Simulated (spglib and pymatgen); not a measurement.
La5Si3 structure problem

```yaml
crystal:
  lattice:
    - [8.99282, 0.00000, 0.00000]
    - [-4.49641, 7.78801, 0.00000]
    - [0.00000, 0.00000, 6.82090]
  atoms:
    - { symbol: La, position: [0.33333, 0.66667, 0.00000] }
    - { symbol: La, position: [0.66667, 0.33333, 0.00000] }
    - { symbol: La, position: [0.66667, 0.33333, 0.50000] }
    - { symbol: La, position: [0.33333, 0.66667, 0.50000] }
    - { symbol: La, position: [0.74828, 0.00000, 0.75000] }
    - { symbol: La, position: [0.25172, 0.00000, 0.25000] }
    - { symbol: La, position: [0.74828, 0.74828, 0.25000] }
    - { symbol: La, position: [0.25172, 0.25172, 0.75000] }
    - { symbol: La, position: [0.00000, 0.74828, 0.75000] }
    - { symbol: La, position: [0.00000, 0.25172, 0.25000] }
    - { symbol: Si, position: [0.39073, 0.00000, 0.75000] }
    - { symbol: Si, position: [0.60927, 0.00000, 0.25000] }
    - { symbol: Si, position: [0.39073, 0.39073, 0.25000] }
    - { symbol: Si, position: [0.60927, 0.60927, 0.75000] }
    - { symbol: Si, position: [0.00000, 0.39073, 0.75000] }
    - { symbol: Si, position: [0.00000, 0.60927, 0.25000] }
```

Problem. Give the reciprocal lattice vectors (with 2π) and the volume of the Brillouin zone.

Solution. rows in 1/Å:
```
0.6987  0.4034  0.0000
0.0000  0.8068  0.0000
0.0000  0.0000  0.9212
```

Zone volume 0.5192 Å⁻³.

Problem. Reduce the Γ-centred 5×5×5 Monkhorst–Pack mesh by symmetry and time reversal: how many points are left?

Solution. 15 of 125.

Coordinates from mp-1189366 of the Materials Project (computed, not measured). Worked out with spglib and pymatgen to 0.01 Å.
